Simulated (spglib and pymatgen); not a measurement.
**YSiRh: one structure**

Space group Pnma (No. 62); a = 6.894 Å, b = 4.232 Å, c = 7.404 Å, α = 90.00°, β = 90.00°, γ = 90.00°

| atom | site | symmetry | x | y | z |
|---|---|---|---|---|---|
| Y | 4c | .m. | 0.0005 | 0.7500 | 0.1900 |
| Si | 4c | .m. | 0.2977 | 0.2500 | 0.1035 |
| Rh | 4c | .m. | 0.1523 | 0.2500 | 0.4319 |

Question: Which reflections appear in the electron diffraction pattern down [110]?

Answer: one of each Friedel pair, out to 0.69 1/Å (kinematic intensities, thin crystal, no double diffraction; above 0.5 % of the strongest):

```json
[
 {"hkl": "1 -1 1", "g (1/Å)": "0.308", "d (Å)": "3.242", "I (%)": "10"},
 {"hkl": "1 -1 -1", "g (1/Å)": "0.308", "d (Å)": "3.242", "I (%)": "10"},
 {"hkl": "1 -1 2", "g (1/Å)": "0.387", "d (Å)": "2.583", "I (%)": "100"},
 {"hkl": "1 -1 -2", "g (1/Å)": "0.387", "d (Å)": "2.583", "I (%)": "100"},
 {"hkl": "1 -1 3", "g (1/Å)": "0.491", "d (Å)": "2.037", "I (%)": "7.0"},
 {"hkl": "1 -1 -3", "g (1/Å)": "0.491", "d (Å)": "2.037", "I (%)": "7.0"},
 {"hkl": "004", "g (1/Å)": "0.540", "d (Å)": "1.851", "I (%)": "7.9"},
 {"hkl": "2 -2 0", "g (1/Å)": "0.555", "d (Å)": "1.803", "I (%)": "1.5"},
 {"hkl": "2 -2 1", "g (1/Å)": "0.571", "d (Å)": "1.752", "I (%)": "2.3"},
 {"hkl": "2 -2 -1", "g (1/Å)": "0.571", "d (Å)": "1.752", "I (%)": "2.3"},
 {"hkl": "1 -1 4", "g (1/Å)": "0.607", "d (Å)": "1.647", "I (%)": "1.8"},
 {"hkl": "1 -1 -4", "g (1/Å)": "0.607", "d (Å)": "1.647", "I (%)": "1.8"},
 {"hkl": "2 -2 2", "g (1/Å)": "0.617", "d (Å)": "1.621", "I (%)": "27"},
 {"hkl": "2 -2 -2", "g (1/Å)": "0.617", "d (Å)": "1.621", "I (%)": "27"},
 {"hkl": "2 -2 3", "g (1/Å)": "0.687", "d (Å)": "1.456", "I (%)": "12"},
 {"hkl": "2 -2 -3", "g (1/Å)": "0.687", "d (Å)": "1.456", "I (%)": "12"}
]
```

Structure: Materials Project mp-19728, relaxed with DFT. Worked out with spglib and pymatgen to 0.01 Å.
